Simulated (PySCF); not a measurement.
Gas-phase reaction: 3 BH₃ + 3 NH₃ ⇌ borazine + 6 H₂

Method: PySCF energies plus ideal-gas RRHO corrections (1 bar). † marks an energy on the PBE0/def2-TZVP geometry and frequencies; other levels use their own. All species are closed-shell singlets. B3LYP is the form with VWN-RPA correlation.

B3LYP/def2-TZVP† gives ΔH°(298 K) = -651 kJ.

Q: What do M06-2X/def2-TZVP†, PBE0/def2-TZVP, BLYP/def2-TZVP† give?

A: M06-2X/def2-TZVP†: -705 kJ; PBE0/def2-TZVP: -664 kJ; BLYP/def2-TZVP†: -662 kJ. For scale, ΔH°(298 K) is -651 kJ at this level, -677 kJ at ωB97M-V/def2-TZVP†, and runs from -768 to -404 kJ over the 18 levels computed.
